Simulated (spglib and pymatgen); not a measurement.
```cif
data_Ba8Co4O20Y4
_chemical_formula_sum 'Ba8 Y4 Co4 O20'
_space_group_name_H-M_alt 'P21/c'
_space_group_IT_number 14
_space_group_name_Hall '-P 2ybc'
_cell_length_a 7.90624
_cell_length_b 6.11339
_cell_length_c 14.51029
_cell_angle_alpha 90.000
_cell_angle_beta 121.296
_cell_angle_gamma 90.000
loop_
_space_group_symop_operation_xyz
  'x, y, z'
  '-x, -y, -z'
  '-x, y+1/2, -z+1/2'
  'x, -y+1/2, z+1/2'
loop_
_atom_site_label
_atom_site_type_symbol
_atom_site_symmetry_multiplicity
_atom_site_Wyckoff_symbol
_atom_site_fract_x
_atom_site_fract_y
_atom_site_fract_z
_atom_site_occupancy
Ba1 Ba 4 e 0.13060 0.74160 0.13980 1
Ba2 Ba 4 e 0.39230 0.24610 0.38480 1
Y1 Y 4 e 0.36440 0.24800 0.12860 1
Co1 Co 4 e 0.84720 0.24180 0.09340 1
O1 O 4 e 0.66080 0.25530 0.13220 1
O2 O 4 e 0.11500 0.26220 0.17110 1
O3 O 4 e 0.52280 0.46020 0.26940 1
O4 O 4 e 0.24020 0.52920 0.01100 1
O5 O 4 e 0.21530 0.47230 0.48200 1
```

Question: How many optical modes are there at Γ, of which symmetry, and which show in IR and Raman spectra?

Answer: Point group 2/m, 36 atoms in the primitive cell, 108 modes. Γ = 27Ag + 27Bg + 27Au + 27Bu. Acoustic: Au + 2Bu. IR active: 26Au + 25Bu. Raman active: 27Ag + 27Bg. Silent: none. (Labels as in phonopy's character tables, standard setting.)

Question: State what symmetry allows for the dielectric, piezoelectric and elastic tensors.

Answer: 
| Item | Value |
|---|---|
| Point group | 2/m |
| Centre of inversion | yes |
| Chiral (Sohncke) group | no |
| Spontaneous polarisation | forbidden |
| Dielectric tensor | 4 independent; non-zero ε11, ε22, ε33, ε13 |
| Piezoelectric tensor | all zero |
| Elastic tensor | 13 independent; non-zero C11, C12, C13, C15, C22, C23, C25, C33, C35, C44, C46, C55, C66 |

(Cartesian frame: b along y, a along x; Voigt indices.)

The structure is the DFT-relaxed one (GGA, GGA+U or r2SCAN) of Materials Project entry mp-1205054. By spglib and pymatgen, symprec 0.01 Å.
